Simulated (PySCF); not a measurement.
Gas-phase reaction: Ga2H6 + 4 Cl ⇌ 2 GaH + 4 HCl

Computed with PySCF and rigid-rotor harmonic-oscillator thermochemistry at 1 bar. † marks an energy on the PBE0/def2-TZVP geometry and frequencies; other levels use their own. MP2 freezes the core. Open shells (unrestricted): Cl (multiplicity 2, electronic degeneracy 6); the rest are closed-shell singlets. Spin-orbit splitting is ignored; it lowers the true energy and changes the entropy of Cl. Ga: all electrons, no relativistic terms. Ga2H6, GaH: computed as isolated molecules; such fragments, hydroxides, amides, oligomers or adducts are transient or little studied in the gas. MP2 isn't extrapolated to the basis-set limit; its ΔH°(298 K) is -505.8 kJ in def2-SVP and -577.5 kJ in def2-TZVPP. The harmonic model lacks anharmonicity and excited electronic states, which grow with temperature; levels with a mode under 35 cm⁻¹ are left out.

| level | ΔE electronic, kJ | ΔH°(298 K), kJ | ΔS°(298 K), J/K | ΔG°(600 K), kJ |
|---|---|---|---|---|
| MP2/def2-TZVPP† | -566 | -577 | 177 | -683 |
| PBE/def2-SVP | -585 | -596 | 176 | -701 |
| PBE/def2-TZVP† | -615 | -627 | 177 | -732 |
| PBE0/def2-SVP† | -538 | -549 | 177 | -654 |
| ωB97M-V/def2-TZVP† | -595 | -607 | 177 | -712 |
ΔH° is lowest at PBE/def2-TZVP† and highest at PBE0/def2-SVP†. No reference value is set beside these.
